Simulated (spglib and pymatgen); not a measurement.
Simulated powder pattern, Co Kα, λ = 1.79026 Å (kinematic, ideal powder, no thermal factors, no anomalous dispersion; the 14 strongest lines at most, above 1 %, up to 2θ = 90°):

```
2θ (°)  I/Imax (%)
------  ----------
33.93           20
36.79           22
42.89           70
43.32           21
45.69          100
48.75           55
61.60           19
65.11           13
71.42          6.6
72.22          5.4
73.15           20
75.18           20
78.28          8.2
82.24           26
```

**Question.** Which structure gives this pattern?
(A) Ta3Ga2, P4/mbm (No. 127), a = b = 6.8588 Å, c = 3.4965 Å, α = β = γ = 90.00°
(B) TaS2, P6₃/mmc (No. 194), a = b = 3.3390 Å, c = 17.5855 Å, α = β = 90.00°, γ = 120.00°
(C) TaS2, R3m, hexagonal axes (No. 160), a = b = 3.3376 Å, c = 18.9852 Å, α = β = 90.00°, γ = 120.00°
(D) GaSb, F-43m (No. 216), a = b = c = 6.1372 Å, α = β = γ = 90.00°

**Answer.** A, Ta3Ga2, P4/mbm (No. 127), a = b = 6.8588 Å, c = 3.4965 Å, α = β = γ = 90.00°

Other candidates: TaS2, DFT-relaxed, Materials Project mp-1072086; TaS2, DFT-relaxed, Materials Project mp-10014; GaSb, DFT-relaxed, Materials Project mp-1156.

The structure is the DFT-relaxed one (GGA, GGA+U or r2SCAN) of Materials Project entry mp-16756. Analysis: spglib and pymatgen, 0.01 Å.
